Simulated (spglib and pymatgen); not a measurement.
A powder of TlPF6 is trigonal.

Simulated powder pattern, Ag Kα, λ = 0.560885 Å (kinematic, ideal powder, no thermal factors, no anomalous dispersion; the 18 strongest lines at most, above 1 %, up to 2θ = 30°):

```json
[
 {"2θ (°)": "6.76", "I/Imax (%)": "14"},
 {"2θ (°)": "7.34", "I/Imax (%)": "31"},
 {"2θ (°)": "8.32", "I/Imax (%)": "100"},
 {"2θ (°)": "11.42", "I/Imax (%)": "51"},
 {"2θ (°)": "12.12", "I/Imax (%)": "27"},
 {"2θ (°)": "13.28", "I/Imax (%)": "24"},
 {"2θ (°)": "13.89", "I/Imax (%)": "32"},
 {"2θ (°)": "14.19", "I/Imax (%)": "30"},
 {"2θ (°)": "14.72", "I/Imax (%)": "29"},
 {"2θ (°)": "17.30", "I/Imax (%)": "11"},
 {"2θ (°)": "18.21", "I/Imax (%)": "30"},
 {"2θ (°)": "18.70", "I/Imax (%)": "13"},
 {"2θ (°)": "19.11", "I/Imax (%)": "15"},
 {"2θ (°)": "20.67", "I/Imax (%)": "25"},
 {"2θ (°)": "21.77", "I/Imax (%)": "12"},
 {"2θ (°)": "22.16", "I/Imax (%)": "10.0"},
 {"2θ (°)": "25.13", "I/Imax (%)": "12"},
 {"2θ (°)": "26.03", "I/Imax (%)": "10"}
]
```

Index the lines and give the lattice centring and cell parameters.

Centring R, a = 5.3120 Å, b = 5.3120 Å, c = 14.2744 Å, α = 90.00°, β = 90.00°, γ = 120.00°. Lines: 6.76° (0003), 7.34° (1 0 -1 1), 8.32° (0 1 -1 2), 11.42° (1 0 -1 4), 12.12° (1 1 -2 0), 13.28° (0 1 -1 5), 13.89° (1 1 -2 3), 14.19° (0 2 -2 1), 14.72° (2 0 -2 2), 17.30° (1 0 -1 7), 18.21° (1 1 -2 6), 18.70° (2 1 -3 1), 19.11° (1 2 -3 2), 20.67° (2 1 -3 4), 21.77° (1 2 -3 5), 22.16° (0 3 -3 3)+(3 0 -3 3), 25.13° (3 0 -3 6)+(0 3 -3 6), 26.03° (1 2 -3 8). The structure behind the pattern has space group R-3m, hexagonal axes (No. 166); the lines alone need not fix it.

The structure is the DFT-relaxed one (GGA, GGA+U or r2SCAN) of Materials Project entry mp-675283. Worked out with spglib and pymatgen to 0.01 Å.
